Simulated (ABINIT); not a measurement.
ABINIT 10.0.3, DFT, PBE, plane waves, JTH v2.0 PBE PAW: Ca2Si, atoms displaced (from the phase in space group 225, mp-1009733), 3 atoms. Basis and mesh were picked for this test and aren't claimed converged.

| Item | Value |
|---|---|
| cell | 5.07, 5.07, 5.07 Å; 60, 60, 60° |
| distance to the nearest atom | 3.04 to 3.06 Å |
| task | scf |
| ecut | 15 Ha |
| pawecutdg | 30 Ha |
| nband | 16 |
| k mesh (ngkpt) | 4×4×4 |
| shiftk | 0×0×0 |
| nstep | 100 |
| tolvrs | 1e-09 |
| occopt | 7 |
| tsmear | 0.002 Ha |
| prtwf | 0 |
| prtden | 0 |
| paral_kgb | 1 |
| ranks over k-points and spins (np_spkpt) | 2 |
| ranks over bands (npband) | 1 |
| ranks over FFT planes (npfft) | 1 |
| bands a rank in one block (bandpp) | 16 |
| wfoptalg | 114 |
| nline | 4 (default) |
| kptopt | 1 (default) |
| k-points after symmetry | 36 |
| bands | 16 |
| symmetry operations | 1 |

Settings of this run: diemac = 12, dielng = 1.07748, npulayit = 7, diemix = 0.2, iprcel = 0, iscf = 17; 2 ranks.

```
iteration  deltaE (Ha)     residm      nres2
---------  -----------  ---------  ---------
1           -7.814E+01  6.644E-04  2.195E+00
2            9.756E-03  7.981E-05  1.361E+00
3            1.279E-02  7.763E-05  1.830E-01
4            3.092E-04  4.640E-05  1.697E-02
5           -1.629E-05  4.317E-05  8.053E-03
6           -2.890E-05  3.695E-05  8.992E-04
7           -7.698E-06  4.391E-05  3.815E-04
8           -2.858E-06  3.647E-05  2.615E-05
9           -2.033E-07  2.117E-05  4.817E-06
10          -9.055E-08  2.042E-05  4.652E-07
11          -2.444E-08  1.667E-05  1.785E-07
12          -1.528E-08  1.423E-05  9.693E-08
13          -9.582E-09  1.471E-05  6.129E-08
14          -6.149E-09  6.430E-06  3.926E-08
15          -3.945E-09  8.797E-06  2.534E-08
16          -2.522E-09  3.015E-06  1.638E-08
17          -1.611E-09  6.368E-06  1.059E-08
18          -1.032E-09  5.258E-06  6.838E-09
19          -6.622E-10  8.886E-06  4.478E-09
20          -4.257E-10  1.096E-05  2.968E-09
21          -2.714E-10  2.211E-05  1.958E-09
22          -1.740E-10  1.616E-05  1.225E-09
23          -1.112E-10  2.122E-05  7.900E-10
```

It converged after 23 SCF iterations.

**Question.** Which change of one setting makes this cycle converge in far fewer steps?

**Answer.** Several could match; the one computed here: diemix = 0.7 (default) (10 SCF iterations), all else kept. The first change moves the result by: energy under 0.001 meV/atom, forces (largest component) 0.0026 meV/Å, pressure under 0.001 GPa. Counts are of single runs.
